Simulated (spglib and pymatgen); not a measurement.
Space group Pmmn, origin choice 1 (No. 59); a = 2.867 Å, b = 4.652 Å, c = 4.040 Å, α = β = γ = 90.00°

```tsv
atom	site	symmetry	x	y	z
B	4e	m..	0.0000	0.1956	0.3627
Ru	2a	mm2	0.0000	0.0000	0.8467
```

Problem. Do the factor-group analysis of the Γ-point phonons.

Solution. Point group mmm, 6 atoms in the primitive cell, 18 modes. Γ = 3Ag + B1g + 2B2g + 3B3g + Au + 3B1u + 3B2u + 2B3u. Acoustic: B1u + B2u + B3u. IR active: 2B1u + 2B2u + B3u. Raman active: 3Ag + B1g + 2B2g + 3B3g. Silent: Au. (Labels as in phonopy's character tables, standard setting.)

Problem. Can this crystal be polar, piezoelectric or chiral, and how many independent tensor components has it?

Solution. 
| Item | Value |
|---|---|
| Point group | mmm |
| Centre of inversion | yes |
| Chiral (Sohncke) group | no |
| Spontaneous polarisation | forbidden |
| Dielectric tensor | 3 independent; non-zero ε11, ε22, ε33 |
| Piezoelectric tensor | all zero |
| Elastic tensor | 9 independent; non-zero C11, C12, C13, C22, C23, C33, C44, C55, C66 |

(Cartesian frame: a along x, b in the xy plane; Voigt indices.)

The structure is the DFT-relaxed one (GGA, GGA+U or r2SCAN) of Materials Project entry mp-1077. (spglib and pymatgen; tolerance 0.01 Å.)
